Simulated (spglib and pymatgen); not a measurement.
Space group Imma (No. 74); a = 7.511 Å, b = 7.636 Å, c = 10.853 Å, α = β = γ = 90.00°

```tsv
atom	site	symmetry	x	y	z
Cs	4e	mm2	0.0000	0.2500	0.6286
Mn	4a	2/m..	0.0000	0.0000	0.0000
Cr	4c	.2/m.	0.2500	0.2500	0.2500
F	4e	mm2	0.0000	0.2500	0.3071
F	4e	mm2	0.0000	0.7500	0.0795
F	16j	1	0.2054	0.0671	0.1290
```

Question: Do the factor-group analysis of the Γ-point phonons.

Answer: Point group mmm, 18 atoms in the primitive cell, 54 modes. Γ = 6Ag + 3B1g + 6B2g + 6B3g + 5Au + 10B1u + 9B2u + 9B3u. Acoustic: B1u + B2u + B3u. IR active: 9B1u + 8B2u + 8B3u. Raman active: 6Ag + 3B1g + 6B2g + 6B3g. Silent: 5Au. (Labels as in phonopy's character tables, standard setting.)

Coordinates from mp-1228863 of the Materials Project (computed, not measured). By spglib and pymatgen, symprec 0.01 Å.
